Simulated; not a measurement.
# A self-consistent single point of CrSe (P6_3mc, 4 atoms in the cell) with the unnamed code

Computed with revPBE, default PAW files made with PBE (plane waves; the unnamed code).

Input as run:

Input for the unnamed code:
```yaml
# CrSe
crystal:
  lattice:
    - [4.142619, 0.000000, 0.000000]
    - [-2.071310, 3.587613, 0.000000]
    - [0.000000, 0.000000, 6.784654]
  atoms:
    - { symbol: Cr, position: [0.666667, 0.333333, 0.000000], spin: 3.0 }
    - { symbol: Cr, position: [0.333333, 0.666667, 0.500000], spin: 3.0 }
    - { symbol: Se, position: [0.666667, 0.333333, 0.625200] }
    - { symbol: Se, position: [0.333333, 0.666667, 0.125200] }
kpoints:
  mp_grid: { grid: [9, 9, 5] }
hamiltonian:
  xc: revpbe
  pseudopotentials: { kind: paw }
magnetization:
  spin_polarized: true
scf:
  occupations: { method: cold, width: 0.02 Ry }
output:
  forces: true
  eigenvalues: true
  stress: true
```

Log, with long lists cut:

```
WARN the atoms were moved onto the symmetric positions of the space group found under crystal.symmetry.tolerance 1.0e-5 (fractional …
WARN basis.ecutwfc = 420 eV, the default
WARN dft: RAYON_NUM_THREADS=1 ignored (pool sized by the plan → 1); use --threads N
Pseudopotentials: kind: paw
Pseudopotential: Cr, paw, valence charge 14
Pseudopotential: Se, paw, valence charge 16
Crystal: 4 atoms, lattice volume = 100.834 Å³
Basis set: ecut = 420 eV, 1967 PW (Γ), exchange–correlation on 60×60×96 points (8 copies of the dense FFT grid, shifted against one another)
Bands: 40, of which v1, the nominal top of the filled ones, is band 30 counted from 1 (29 counted from 0)
Symmetry: 12 space group operations
Space group: P63mc (ITA 186), of the structure as read, at distance tolerance 4.7e-5 Å
Magnetic group: BNS 186.203 (UNI 1433), of the structure as read, at distance tolerance 4.7e-5 Å
k-points: 36 of 405 (time reversal used)
PAW frozen core: Cr, regenerated for the run's functional, and the local potential with it
PAW frozen core: Se, regenerated for the run's functional, and the local potential with it
Initial density: superposition of atomic densities (chi_scale 0.1, normalization cell, long waves kept (reshape's long-wave potential 0.00 eV rms))
Starting moments: Σ|m| = 6 μB on 2 of 4 sites
Initial wavefunctions: pseudopotential atomic-orbital guess
Eigensolver: davidson
Functional: x = revpbe(κ = 1.245, μ = 0.2195149727645171), c = pbe(β = 0.06672455060314922)
SCF iter   1: F=—  HF=-17710.484866 eV  |F-HF|=—  |Δ(HF+E_count)|=         —  Δρ=7.69e-2 (↑7.69e-2 ↓4.55e-2)  dr2=2.19e0  dr2_m=3.20e0  M=8.000 μB ∫|m|=8.454 μB  β_m=0.30  ethr=3.10e-3  ⟨swp⟩=4.6  Hψ=9193  notcnv=0
Mixer restart at iter 1: flushing history
all-band conjugate gradients solve this SCF's bands
preconditioner: auto → Kerker (q_TF=auto, 2.502 Å⁻¹)
spin=Collinear: Kerker preconditioning applied to the charge; magnetization (m = ρ↑ − ρ↓) channel mixes plain (no charge-response kernel on spin).
SCF iter   2: F=—  HF=-17709.893667 eV  |F-HF|=—  |Δ(HF+E_count)|=   5.91e-1  Δρ=4.52e-2 (↑4.52e-2 ↓3.45e-2)  dr2=6.94e-1  dr2_m=1.33e0  M=8.000 μB ∫|m|=8.455 μB  β_m=0.54  ethr=3.10e-3  ⟨swp⟩=2.0  Hψ=3992  notcnv=0  defer=127
   [... lines left out ...]
SCF iter  12: F=—  HF=-17709.679003 eV  |F-HF|=—  |Δ(HF+E_count)|=   4.21e-6  S|Δr|=    0.00e0  Δρ=2.93e-5 (↑2.93e-5 ↓1.81e-5)  dr2=3.73e-6  dr2_m=1.06e-7  M=8.000 μB ∫|m|=8.640 μB  β_m=0.85  ethr=3.05e-8  ⟨swp⟩=2.2  Hψ=3630  notcnv=0  defer=126
SCF iter  13: F=—  HF=-17709.679007 eV  |F-HF|=—  |Δ(HF+E_count)|=   4.23e-6  S|Δr|=    0.00e0  Δρ=2.02e-5 (↑2.02e-5 ↓1.11e-5)  dr2=1.61e-6  dr2_m=5.77e-8  M=8.000 μB ∫|m|=8.640 μB  β_m=0.80  ethr=6.21e-9  ⟨swp⟩=2.0  Hψ=4754  notcnv=0  defer=126
SCF iter  14: F=—  HF=-17709.679010 eV  |F-HF|=—  |Δ(HF+E_count)|=   2.34e-6  S|Δr|=    0.00e0  Δρ=7.17e-6 (↑7.17e-6 ↓5.56e-6)  dr2=3.15e-7  dr2_m=2.60e-9  M=8.000 μB ∫|m|=8.640 μB  β_m=0.90  ethr=2.69e-9  ⟨swp⟩=2.6  Hψ=4138  notcnv=0  defer=126
SCF iter  15: F=-17709.679010 eV  HF=-17709.679010 eV  |F-HF|=2.40e-8  |Δ(HF+E_count)|=   6.38e-7  S|Δr|=    0.00e0  Δρ=2.18e-6 (↑2.18e-6 ↓1.74e-6)  dr2=2.57e-8  dr2_m=3.87e-10  M=8.000 μB ∫|m|=8.640 μB  ethr=1.67e-10  ⟨swp⟩=7.5  Hψ=11415  notcnv=0
SCF 1 converged in 15 iterations: F = -17709.679010 eV  dr2 = 2.57e-8
Stability not checked (fill_not_monotonic)
SCF converged after 15 iterations
Magnetization: 8.0000 μB (34.0000 up, 26.0000 down)
Absolute magnetization: 8.6152 μB (∫|ρ↑−ρ↓|, with the PAW one-centre terms)
Spin contamination: 0.1679 ħ² per cell (⟨S²⟩ above its minimum at these occupations)
Per-site moments (μB) at R_I (Å): [(3.516363969562275, 1.0469682590210334), (3.5163639695622755, 1.0469682590210334), (-0.13002096110011202, 1.0469682590210334), (-0.1300209611001118, 1.0469682590210334)]
Free energy (F): -17709.679010 eV
Harris-Foulkes:  -17709.679010 eV  (|F-HF|=2.40e-8)
Internal energy: -17709.675836 eV  (E = F + TS)
E sigma→0 (E₀):  -17709.677952 eV
Entropy (-TS):   -0.003175 eV (-0.794 meV/atom)
Fermi energy:    8.073489 eV
--- Per-component energies (eV) ---
  E_band       = -1375.159747
  E_kinetic    = 918.514356
  E_local      = -9169.650016  (includes V_loc(G=0)·N_el)
  E_nonlocal   = -1023.522968
  E_hartree    = 4248.829318
  E_xc         = -483.265069
  E_vxc        = -545.280873  (∫ρ·V_xc dr)
  E_paw        = -6237.775166  (= ΣΔE_a)
  E_vpaw       = -52.868394  (= ΣTr[D̂ρ^β])
  E_aug_tail   = -0.000396  (compensation charges beyond the density's cutoff)
  E_ewald      = -5962.338186
  E_core_change = -0.467708  (= ΣΔE_core)
  E_smearing   = -0.003175  (= −TS)
  E_closure    = -0.000000  (closes the sum)
  Σ components = -17709.679010   (vs F -17709.679010, Δ=0.00e0)
--- Forces (eV/Å), atoms counted from 1 ---
  atom   1  Cr     0.00000000     0.00000000    -0.01581987
  atom   2  Cr    -0.00000000    -0.00000000    -0.01581987
  atom   3  Se     0.00000000     0.00000000     0.01582640
  atom   4  Se    -0.00000000    -0.00000000     0.01582640
  max |Σ_I F_I| component: 1.31e-5 eV/Å
--- Stress (GPa, compression-positive) ---
        0.039901      -0.000000      -0.000000
       -0.000000       0.039901      -0.000000
       -0.000000      -0.000000       0.025123
  P = ⅓ Tr σ = 0.0350 GPa (0.350 kbar)
  The stress holds the Pulay correction. Without it, at fixed plane waves, as pw.x and ABINIT print it: P = 0.0110 GPa
--- Band table (eV; the first three rows and the last of 72) ---
  k-point 0 ↑: bands = ["-64.8966", "-64.8964", "-39.8219", "-39.8204", "-39.8198", "-39.8198", "-39.8193", "-39.8193", "-39.8137", "-39.8137", "-39.8136", "-39.8136", "-36.2443", "-36.2400", "-36.2400", "-36.2389", "-36.2389", "-36.2382", [...]
  k-point 1 ↑: bands = ["-64.8965", "-64.8964", "-39.8217", "-39.8206", "-39.8197", "-39.8197", "-39.8194", "-39.8194", "-39.8137", "-39.8137", "-39.8136", "-39.8136", "-36.2437", "-36.2399", "-36.2399", "-36.2390", "-36.2390", "-36.2388", [...]
  k-point 2 ↑: bands = ["-64.8965", "-64.8964", "-39.8214", "-39.8209", "-39.8196", "-39.8196", "-39.8195", "-39.8195", "-39.8137", "-39.8137", "-39.8137", "-39.8137", "-36.2422", "-36.2403", "-36.2396", "-36.2396", "-36.2393", "-36.2393", [...]
  k-point 35 ↓: bands = ["-61.1462", "-61.1462", "-39.8444", "-39.8444", "-39.8423", "-39.8422", "-39.8418", "-39.8418", "-39.8375", "-39.8375", "-39.8375", "-39.8375", "-32.5244", "-32.5244", "-32.5220", "-32.5215", "-32.5181", "-32.5181", [...]
```

The run converged in 15 iterations.

The starting cell was generated: these elements placed on a structure prototype, without a prior relaxation; it need not be a known phase or ordering of this composition. Its lattice was rescaled by a random factor within 2.5 % of one. The magnetic order is the one reached from the typed start; others were not searched systematically. The unnamed code's pressure includes its estimate of the finite-basis (Pulay) stress.
